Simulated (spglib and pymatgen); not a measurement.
```cif
data_H3BBe2O5
_chemical_formula_sum 'Be2 B1 H3 O5'
_space_group_name_H-M_alt 'P1'
_space_group_IT_number 1
_space_group_name_Hall 'P 1'
_cell_length_a 4.41714
_cell_length_b 4.43353
_cell_length_c 5.27556
_cell_angle_alpha 91.578
_cell_angle_beta 90.861
_cell_angle_gamma 119.845
loop_
_atom_site_label
_atom_site_type_symbol
_atom_site_symmetry_multiplicity
_atom_site_Wyckoff_symbol
_atom_site_fract_x
_atom_site_fract_y
_atom_site_fract_z
_atom_site_occupancy
Be1 Be 1 a 0.66960 0.34226 0.60706 1
Be2 Be 1 a 0.33082 0.66406 0.40046 1
B1 B 1 a 0.00046 0.00352 0.49850 1
H1 H 1 a 0.07729 0.53457 0.00854 1
H2 H 1 a 0.45595 0.53105 0.00976 1
H3 H 1 a 0.56623 0.13570 0.98308 1
O1 O 1 a 0.32315 0.64419 0.08611 1
O2 O 1 a 0.30999 0.00291 0.49433 1
O3 O 1 a 0.00076 0.31273 0.50065 1
O4 O 1 a 0.69187 0.69498 0.50040 1
O5 O 1 a 0.67689 0.36542 0.91193 1
```

### Question
List the strongest reflections for Cu Kα radiation (λ = 1.54184 Å).

### Answer
Simulated powder pattern, Cu Kα, λ = 1.54184 Å (kinematic, ideal powder, no thermal factors, no anomalous dispersion; the 30 strongest lines at most, above 1 %, up to 2θ = 90°):

```tsv
2θ (°)	d (Å)	I/Imax (%)	hkl
16.82	5.271	100	(001)
23.15	3.842	10	(010)
23.23	3.829	5.4	(100)+(1 -1 0)
28.18	3.166	45	(0 -1 1)
28.92	3.088	34	(-1 1 1)
29.28	3.050	36	(101)
34.02	2.635	72	(002)
40.72	2.216	30	(1 -2 0)+(110)
40.86	2.208	15	(2 -1 0)
41.46	2.178	2.5	(1 -1 2)
43.63	2.074	13	(1 1 -1)
43.89	2.063	11	(1 -2 1)
44.23	2.048	13	(-2 1 1)
44.73	2.026	12	(2 -1 1)
44.80	2.023	13	(-1 2 1)
45.05	2.012	14	(111)
47.49	1.915	4.1	(2 -2 0)+(200)
52.05	1.757	6.0	(003)
52.84	1.733	3.4	(1 1 -2)
53.28	1.719	4.2	(1 -2 2)
53.75	1.705	3.7	(-2 1 2)
54.62	1.680	3.4	(2 -1 2)
54.86	1.674	3.7	(-1 2 2)
55.29	1.662	3.1	(112)
56.73	1.623	4.5	(0 -1 3)
57.90	1.593	4.7	(-1 1 3)
58.52	1.577	5.0	(103)
74.01	1.281	5.4	(030)
74.31	1.276	12	(300)+(3 -3 0)
85.65	1.134	4.5	(032)+(302)
```

Structure: Materials Project mp-1227442, relaxed with DFT. Analysis: spglib and pymatgen, 0.01 Å.
